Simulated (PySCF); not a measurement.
Gas-phase reaction: c-Si3H6 + 3 C3H7 (n-propyl) ⇌ 3 (CH3)2Si + 3 CH3

Energies from PySCF, thermal terms from the rigid-rotor harmonic-oscillator model, ideal gas at 1 bar. † marks an energy on the PBE0/def2-TZVP geometry and frequencies; other levels use their own. 6-31G* has spherical d functions here. Open shells (unrestricted): C3H7 (n-propyl) (multiplicity 2), CH3 (multiplicity 2); the rest are closed-shell singlets. B3LYP is the form with VWN-RPA correlation. c-Si3H6, (CH3)2Si: computed as isolated molecules; such fragments, hydroxides, amides, oligomers or adducts are transient or little studied in the gas.

```csv
level,"ΔH°(298 K), kJ"
B3LYP/6-31G*,337
BLYP/def2-TZVP†,266
HF/6-31G*,[?]
PBE/def2-TZVP†,[?]
ωB97X-V/def2-TZVP†,365
```

### Question
What belongs in the gaps?

### Answer

- HF/6-31G*, ΔH°(298 K), kJ: 294
- PBE/def2-TZVP†, ΔH°(298 K), kJ: 354
